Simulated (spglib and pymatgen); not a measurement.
```
CELL_PARAMETERS angstrom
      3.29669     0.00000     0.00000
     -1.64834     2.85502     0.00000
      0.00000     0.00000    11.76513
ATOMIC_POSITIONS crystal
  Sc 0.00000 0.00000 0.50000
  Sc 0.00000 0.00000 0.00000
  Ga 0.66667 0.33333 0.75000
  Ga 0.33333 0.66667 0.25000
  O  0.66667 0.33333 0.58417
  O  0.33333 0.66667 0.41583
  O  0.33333 0.66667 0.08417
  O  0.66667 0.33333 0.91583
  O  0.00000 0.00000 0.75000
  O  0.00000 0.00000 0.25000
```

Q: Compute the reciprocal basis b1, b2, b3 (a_i·b_j = 2π δ_ij).

A: rows in 1/Å:
```
1.9059  1.1004  0.0000
0.0000  2.2008  0.0000
0.0000  0.0000  0.5341
```

Zone volume 2.240 Å⁻³.

Q: How many irreducible k-points remain of a Γ-centred 12×12×4 mesh, with time reversal?

A: 57 of 576.

The structure is the DFT-relaxed one (GGA, GGA+U or r2SCAN) of Materials Project entry mp-754165. Analysis: spglib and pymatgen, 0.01 Å.
